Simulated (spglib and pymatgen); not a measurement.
Space group P4/mnc (No. 128); a = 6.921 Å, b = 6.921 Å, c = 10.341 Å, α = 90.00°, β = 90.00°, γ = 90.00°

```tsv
atom	site	symmetry	x	y	z
Na	2b	4/m..	0.0000	0.0000	0.5000
Na	8g	..2	0.2184	0.2816	0.2500
Al	2a	4/m..	0.0000	0.0000	0.0000
Al	4c	2/m..	0.0000	0.5000	0.0000
F	16i	1	0.3193	0.0426	0.3789
F	4e	4..	0.0000	0.0000	0.1736
F	8h	m..	0.0751	0.2480	0.0000
```

Problem. List all atoms of the conventional cell.

Solution. 44 atoms, in fractional coordinates:

```tsv
atom	x	y	z
Na	0.0000	0.0000	0.5000
Na	0.5000	0.5000	0.0000
Na	0.2184	0.2816	0.2500
Na	0.2184	0.2816	0.7500
Na	0.2816	0.7816	0.2500
Na	0.2816	0.7816	0.7500
Na	0.7184	0.2184	0.2500
Na	0.7184	0.2184	0.7500
Na	0.7816	0.7184	0.2500
Na	0.7816	0.7184	0.7500
Al	0.0000	0.0000	0.0000
Al	0.5000	0.5000	0.5000
Al	0.0000	0.5000	0.0000
Al	0.0000	0.5000	0.5000
Al	0.5000	0.0000	0.0000
Al	0.5000	0.0000	0.5000
F	0.0426	0.6807	0.3789
F	0.0426	0.6807	0.6211
F	0.1807	0.5426	0.1211
F	0.1807	0.5426	0.8789
F	0.3193	0.0426	0.3789
F	0.3193	0.0426	0.6211
F	0.4574	0.1807	0.1211
F	0.4574	0.1807	0.8789
F	0.5426	0.8193	0.1211
F	0.5426	0.8193	0.8789
F	0.6807	0.9574	0.3789
F	0.6807	0.9574	0.6211
F	0.8193	0.4574	0.1211
F	0.8193	0.4574	0.8789
F	0.9574	0.3193	0.3789
F	0.9574	0.3193	0.6211
F	0.0000	0.0000	0.1736
F	0.0000	0.0000	0.8264
F	0.5000	0.5000	0.3264
F	0.5000	0.5000	0.6736
F	0.0751	0.2480	0.0000
F	0.2480	0.9249	0.0000
F	0.2520	0.4249	0.5000
F	0.4249	0.7480	0.5000
F	0.5751	0.2520	0.5000
F	0.7480	0.5751	0.5000
F	0.7520	0.0751	0.0000
F	0.9249	0.7520	0.0000
```

The structure is the DFT-relaxed one (GGA, GGA+U or r2SCAN) of Materials Project entry mp-4752. By spglib and pymatgen, symprec 0.01 Å.
